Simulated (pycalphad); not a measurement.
All values are pycalphad results on the COST 507 light-alloy database (1999) (1 atm), not direct measurements. The data set is of 1999 and partly superseded. Phase fractions are per mole of atoms.

Q: Give the equilibrium state of Al-92.46Sn (wt.%) at 520 K.

A: 
```
T = 520.00 K, P = 101325 Pa, N = 1 mol of atoms
G = -25547 J/mol, H = 11864 J/mol, S = 71.94 J/(mol K)  (SER reference)
chemical potentials (J/mol): Al -16420, Sn -28821
phase             fraction      x(Al)      x(Sn)
LIQUID              0.7545     0.0245     0.9755
FCC_A1              0.2455     0.9999   5.58e-05
```

Q: Give the equilibrium state of Al-92.46Sn (wt.%) at 480 K.

A: bct (Sn), fraction 0.742, with 99.83 Sn wt.%; fcc, fraction 0.258, with 0.01 Sn wt.%.

FCC_A1 is fcc.
